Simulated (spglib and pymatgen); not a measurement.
Space group I-43m (No. 217); a = b = c = 7.7559 Å, α = β = γ = 90.00°

```json
[
 {"atom": "K", "site": "6b", "symmetry": "-42.m", "x": "0.0000", "y": "0.0000", "z": "0.5000"},
 {"atom": "Sb", "site": "2a", "symmetry": "-43m", "x": "0.0000", "y": "0.0000", "z": "0.0000"},
 {"atom": "S", "site": "8c", "symmetry": ".3m", "x": "0.3244", "y": "0.3244", "z": "0.3244"}
]
```

Q: Which reflections appear in the electron diffraction pattern down [010]?

A: one of each Friedel pair, out to 0.55 1/Å (kinematic intensities, thin crystal, no double diffraction; above 0.5 % of the strongest):

```
hkl     g (1/Å)  d (Å)  I (%)
------  -------  -----  -----
101       0.182  5.484     11
1 0 -1    0.182  5.484     11
200       0.258  3.878     33
002       0.258  3.878     33
202       0.365  2.742    100
2 0 -2    0.365  2.742    100
301       0.408  2.453    1.2
3 0 -1    0.408  2.453    1.2
103       0.408  2.453    1.2
1 0 -3    0.408  2.453    1.2
400       0.516  1.939     21
004       0.516  1.939     21
303       0.547  1.828     24
3 0 -3    0.547  1.828     24
```

The structure is the DFT-relaxed one (GGA, GGA+U or r2SCAN) of Materials Project entry mp-9911. (spglib and pymatgen; tolerance 0.01 Å.)
